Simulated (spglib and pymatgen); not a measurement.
## Rb2ScInCl6: a form to analyse

```yaml
crystal:
  lattice:
    - [0.00000, 5.46835, 5.46835]
    - [5.46835, 0.00000, 5.46835]
    - [5.46835, 5.46835, 0.00000]
  atoms:
    - { symbol: Rb, position: [0.75000, 0.75000, 0.75000] }
    - { symbol: Rb, position: [0.25000, 0.25000, 0.25000] }
    - { symbol: Sc, position: [0.00000, 0.00000, 0.00000] }
    - { symbol: In, position: [0.50000, 0.50000, 0.50000] }
    - { symbol: Cl, position: [0.77246, 0.22754, 0.22754] }
    - { symbol: Cl, position: [0.22754, 0.77246, 0.77246] }
    - { symbol: Cl, position: [0.22754, 0.77246, 0.22754] }
    - { symbol: Cl, position: [0.77246, 0.22754, 0.77246] }
    - { symbol: Cl, position: [0.22754, 0.22754, 0.77246] }
    - { symbol: Cl, position: [0.77246, 0.77246, 0.22754] }
```

### Question
Compute the reciprocal basis b1, b2, b3 (a_i·b_j = 2π δ_ij).

### Answer
rows in 1/Å:
```
-0.5745   0.5745   0.5745
 0.5745  -0.5745   0.5745
 0.5745   0.5745  -0.5745
```

Zone volume 0.7585 Å⁻³.

### Question
How many irreducible k-points remain of a Γ-centred 4×4×4 mesh, with time reversal?

### Answer
8 of 64.

The structure is the DFT-relaxed one (GGA, GGA+U or r2SCAN) of Materials Project entry mp-1114049. (spglib and pymatgen; tolerance 0.01 Å.)
